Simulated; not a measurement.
**Worked example: self-consistent single point of YTiSi (P4/nmm, 6 atoms in the cell) in the unnamed code**

Method: LDA (PW92), default PAW files made with PBE (plane waves; the unnamed code).

This input was run:

Input for the unnamed code:
```yaml
crystal:
  lattice:
    - [4.018050, 0.000000, 0.000000]
    - [0.000000, 4.018050, 0.000000]
    - [0.000000, 0.000000, 7.687230]
  atoms:
    - { symbol: Y, position: [0.000000, 0.500000, 0.349480] }
    - { symbol: Y, position: [0.500000, 0.000000, 0.650520] }
    - { symbol: Ti, position: [0.000000, 0.000000, 0.000000], spin: 1.0 }
    - { symbol: Ti, position: [0.500000, 0.500000, 0.000000], spin: 1.0 }
    - { symbol: Si, position: [0.000000, 0.500000, 0.765440] }
    - { symbol: Si, position: [0.500000, 0.000000, 0.234560] }
kpoints:
  mp_grid: { grid: [5, 5, 3] }
hamiltonian:
  xc: lda
  pseudopotentials: { kind: paw }
magnetization:
  spin_polarized: true
scf:
  occupations: { method: methfessel_paxton, width: 0.2 }
output:
  forces: true
  eigenvalues: true
  stress: true
```

Output, abridged:

```
WARN basis.ecutwfc = 420 eV, the default
WARN dft: RAYON_NUM_THREADS=1 ignored (pool sized by the plan → 1); use --threads N
Pseudopotentials: kind: paw
Pseudopotential: Y, paw, valence charge 11
Pseudopotential: Ti, paw, valence charge 12
Pseudopotential: Si, paw, valence charge 4
Crystal: 6 atoms, lattice volume = 124.108 Å³
Basis set: ecut = 420 eV, 2425 PW (Γ)
Bands: 34, of which v1, the nominal top of the filled ones, is band 27 counted from 1 (26 counted from 0)
Symmetry: 16 space group operations
Space group: P4/nmm (ITA 129), of the structure as read, at distance tolerance 5.0e-5 Å
Magnetic group: BNS 129.411 (UNI 1071), of the structure as read, at distance tolerance 5.0e-5 Å
k-points: 12 of 75
PAW frozen core: Y, regenerated for the run's functional, and the local potential with it
PAW frozen core: Ti, regenerated for the run's functional, and the local potential with it
PAW frozen core: Si, regenerated for the run's functional, and the local potential with it
Initial density: superposition of atomic densities (chi_scale 0.1, normalization cell)
Starting moments: Σ|m| = 2 μB on 2 of 6 sites
Initial wavefunctions: pseudopotential atomic-orbital guess
Eigensolver: davidson
Functional: x = slater, c = lda
SCF iter   1: F=—  HF=-13614.644751 eV  |F-HF|=—  |Δ(HF+E_count)|=         —  Δρ=3.38e-2 (↑3.38e-2 ↓2.41e-2)  dr2=7.87e0  dr2_m=5.92e-1  M=0.363 μB ∫|m|=0.567 μB  β_m=0.30  ethr=3.10e-3  ⟨swp⟩=5.4  Hψ=3380  notcnv=0
Mixer restart at iter 1: flushing history
all-band conjugate gradients solve this SCF's bands
preconditioner: auto → Kerker (q_TF=auto, 2.375 Å⁻¹)
spin=Collinear: Kerker preconditioning applied to the charge; magnetization (m = ρ↑ − ρ↓) channel mixes plain (no charge-response kernel on spin).
SCF iter   2: F=—  HF=-13613.921862 eV  |F-HF|=—  |Δ(HF+E_count)|=   7.23e-1  Δρ=2.30e-2 (↑2.30e-2 ↓1.97e-2)  dr2=5.69e0  dr2_m=3.07e-1  M=0.352 μB ∫|m|=0.519 μB  β_m=0.65  ethr=3.10e-3  ⟨swp⟩=2.0  Hψ=1165  notcnv=0  defer=12
   [... lines left out ...]
SCF iter  14: F=—  HF=-13613.103264 eV  |F-HF|=—  |Δ(HF+E_count)|=   4.17e-7  S|Δr|=    0.00e0  Δρ=1.15e-5 (↑1.15e-5 ↓6.13e-6)  dr2=1.76e-7  dr2_m=8.45e-8  M=0.003 μB ∫|m|=0.006 μB  β_m=0.92  ethr=1.85e-10  ⟨swp⟩=7.5  Hψ=3133  notcnv=0
SCF iter  15: F=—  HF=-13613.103264 eV  |F-HF|=—  |Δ(HF+E_count)|=   3.61e-7  S|Δr|=    0.00e0  Δρ=5.79e-6 (↑2.75e-6 ↓5.79e-6)  dr2=3.43e-7  dr2_m=6.35e-9  M=0.001 μB ∫|m|=0.002 μB  β_m=0.96  ethr=1.85e-10  ⟨swp⟩=5.0  Hψ=2874  notcnv=0
SCF iter  16: F=—  HF=-13613.103264 eV  |F-HF|=—  |Δ(HF+E_count)|=   1.41e-8  S|Δr|=    0.00e0  Δρ=3.62e-6 (↑2.10e-6 ↓3.62e-6)  dr2=1.17e-7  dr2_m=1.04e-9  M=0.000 μB ∫|m|=0.001 μB  β_m=0.82  ethr=3.26e-10  ⟨swp⟩=2.0  Hψ=993  notcnv=0
SCF iter  17: F=-13613.103264 eV  HF=-13613.103264 eV  |F-HF|=2.16e-10  |Δ(HF+E_count)|=   2.95e-9  S|Δr|=    0.00e0  Δρ=3.90e-7 (↑2.69e-7 ↓3.90e-7)  dr2=4.48e-10  dr2_m=3.97e-11  M=0.000 μB ∫|m|=0.000 μB  ethr=1.85e-10  ⟨swp⟩=3.2  Hψ=2240  notcnv=0
SCF 1 converged in 17 iterations: F = -13613.103264 eV  dr2 = 4.48e-10
WARN: the starting moments were not kept: the SCF closed with an absolute magnetisation of 1.2e-4 μB, where they sum to 2 μB in size (2 sites) …
Stability not checked (fill_not_monotonic)
SCF converged after 17 iterations
Magnetization: 0.0001 μB (27.0000 up, 27.0000 down)
Absolute magnetization: 0.0001 μB (∫|ρ↑−ρ↓|, with the PAW one-centre terms)
Spin contamination: 0.0000 ħ² per cell (⟨S²⟩ above its minimum at these occupations)
Per-site moments (μB) at R_I (Å): [(-5.9551776404950945e-6, 1.2273374164667665), (-5.9551776404585e-6, 1.2273374164667665), (3.3409774543603996e-5, 1.1135522247400942), (3.340977454353607e-5, 1.1135522247400942), (4.835862136894593e-7, [...]
Free energy (F): -13613.103264 eV
Harris-Foulkes:  -13613.103264 eV  (|F-HF|=2.16e-10)
Internal energy: -13613.100550 eV  (E = F + TS)
E sigma→0 (E₀):  -13613.102586 eV
Entropy (-TS):   -0.002714 eV (-0.452 meV/atom)
Fermi energy:    10.491953 eV
--- Per-component energies (eV) ---
  E_band       = -539.168183
  E_kinetic    = 1236.743639
  E_local      = -3592.239734  (includes V_loc(G=0)·N_el)
  E_nonlocal   = 184.954188
  E_hartree    = 1414.674034
  E_xc         = -647.586941
  E_vxc        = -736.243109  (∫ρ·V_xc dr)
  E_paw        = -8418.728224  (= ΣΔE_a)
  E_vpaw       = -461.730717  (= ΣTr[D̂ρ^β])
   [... lines left out ...]
--- Stress (GPa, compression-positive) ---
       -5.574588       0.000000       0.000000
        0.000000      -5.574588       0.000000
        0.000000       0.000000      -7.729839
  P = ⅓ Tr σ = -6.2930 GPa (-62.930 kbar)
  The stress holds the Pulay correction. Without it, at fixed plane waves, as pw.x and ABINIT print it: P = -6.3184 GPa
--- Band table (eV; the first three rows and the last of 24) ---
  k-point 0 ↑: bands = ["-45.5321", "-45.4213", "-31.5393", "-31.5044", "-22.2321", "-22.2321", "-22.1447", "-22.0341", "-21.8386", "-21.8386", "-11.6743", "-11.6228", "-11.6228", "-11.5063", "-11.5063", "-11.5056", "1.9352", "3.0694", "6.4564", [...]
  k-point 1 ↑: bands = ["-45.5321", "-45.4213", "-31.5394", "-31.5043", "-22.2321", "-22.2321", "-22.1447", "-22.0341", "-21.8386", "-21.8386", "-11.6703", "-11.6232", "-11.6232", "-11.5102", "-11.5059", "-11.5059", "2.1521", "2.7873", "6.6489", [...]
  k-point 2 ↑: bands = ["-45.5214", "-45.4317", "-31.5340", "-31.5058", "-22.2000", "-22.1953", "-22.1337", "-22.0442", "-21.8819", "-21.8770", "-11.6813", "-11.6792", "-11.6074", "-11.5338", "-11.5130", "-11.4922", "2.2845", "3.2661", "6.8180", [...]
  k-point 11 ↓: bands = ["-45.4811", "-45.4705", "-31.5136", "-31.5102", "-22.2910", "-22.2545", "-22.0923", "-22.0817", "-21.8403", "-21.8017", "-11.7410", "-11.7399", "-11.6209", "-11.5746", "-11.5651", "-11.5266", "3.5331", "3.6108", "7.1302", [...]
```

The run converged in 17 iterations.

The starting cell comes from a database of computed structures (which also holds hypothetical and non-ambient phases and stackings), without a prior relaxation at this level. The starting moments vanished: the run ended non-magnetic. The program warned that a starting moment was not kept. With a pressure of about -6 GPa the cell is away from its equilibrium volume at this level. The unnamed code's pressure includes its estimate of the finite-basis (Pulay) stress.
